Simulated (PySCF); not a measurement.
Gas-phase reaction: 5 AlCl + AlCl3.H2O + H2 → 4 AlHCl2 + Al2O

Computed with PySCF and rigid-rotor harmonic-oscillator thermochemistry at 1 bar. † marks an energy on the PBE0/def2-TZVP geometry and frequencies; other levels use their own. CCSD(T) freezes the core. 6-31G* has spherical d functions here. All species are closed-shell singlets. B3LYP is the form with VWN-RPA correlation. Adducts (AlCl3.H2O) have no counterpoise correction, and HF, PBE, BLYP, B3LYP and PBE0 lack dispersion. AlCl3.H2O, AlHCl2: computed as isolated molecules; such fragments, hydroxides, amides, oligomers or adducts are transient or little studied in the gas. CCSD(T) isn't extrapolated to the basis-set limit. Warning, large T1 diagnostic: Al2O (CCSD(T)/def2-SVP†).

```json
[
 {"level": "B3LYP/6-31G*", "ΔH°(298 K), kJ": "?"},
 {"level": "CCSD(T)/def2-SVP†", "ΔH°(298 K), kJ": "?"},
 {"level": "PBE/def2-TZVP†", "ΔH°(298 K), kJ": "-353"},
 {"level": "PBE0/def2-TZVP", "ΔH°(298 K), kJ": "-377"},
 {"level": "r2SCAN/def2-TZVP†", "ΔH°(298 K), kJ": "-434"}
]
```

**Question.** Fill in the missing entries.

**Answer.** 
- B3LYP/6-31G*, ΔH°(298 K), kJ: -338
- CCSD(T)/def2-SVP†, ΔH°(298 K), kJ: -369
